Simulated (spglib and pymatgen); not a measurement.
Simulated powder pattern, Cu Kα1, λ = 1.54056 Å (kinematic, ideal powder, no thermal factors, no anomalous dispersion; the 14 strongest lines at most, above 1 %, up to 2θ = 90°):

```json
[
 {"2θ (°)": "25.07", "I/Imax (%)": "32"},
 {"2θ (°)": "27.74", "I/Imax (%)": "41"},
 {"2θ (°)": "27.96", "I/Imax (%)": "26"},
 {"2θ (°)": "34.46", "I/Imax (%)": "13"},
 {"2θ (°)": "36.18", "I/Imax (%)": "23"},
 {"2θ (°)": "38.31", "I/Imax (%)": "20"},
 {"2θ (°)": "39.79", "I/Imax (%)": "85"},
 {"2θ (°)": "43.46", "I/Imax (%)": "100"},
 {"2θ (°)": "44.71", "I/Imax (%)": "33"},
 {"2θ (°)": "47.75", "I/Imax (%)": "38"},
 {"2θ (°)": "52.74", "I/Imax (%)": "26"},
 {"2θ (°)": "67.78", "I/Imax (%)": "15"},
 {"2θ (°)": "71.57", "I/Imax (%)": "17"},
 {"2θ (°)": "73.87", "I/Imax (%)": "21"}
]
```

Question: Which structure gives this pattern?
A) WSe2, P-6m2 (No. 187), a = b = 3.3179 Å, c = 16.6581 Å, α = β = 90.00°, γ = 120.00°
B) Ge3Pt2, Pnma (No. 62), a = 16.3836 Å, b = 3.4687 Å, c = 6.2048 Å, α = β = γ = 90.00°
C) W2C, Pbcn (No. 60), a = 4.7563 Å, b = 6.1110 Å, c = 5.2373 Å, α = β = γ = 90.00°
D) Ge2W, Pnma (No. 62), a = 6.3780 Å, b = 3.4686 Å, c = 8.5431 Å, α = β = γ = 90.00°

Answer: D, Ge2W, Pnma (No. 62), a = 6.3780 Å, b = 3.4686 Å, c = 8.5431 Å, α = β = γ = 90.00°

Other candidates: WSe2, DFT-relaxed, Materials Project mp-1023936; Ge3Pt2, DFT-relaxed, Materials Project mp-542587; W2C, DFT-relaxed, Materials Project mp-2034.

The structure is the DFT-relaxed one (GGA, GGA+U or r2SCAN) of Materials Project entry mp-1101810. (spglib and pymatgen; tolerance 0.01 Å.)
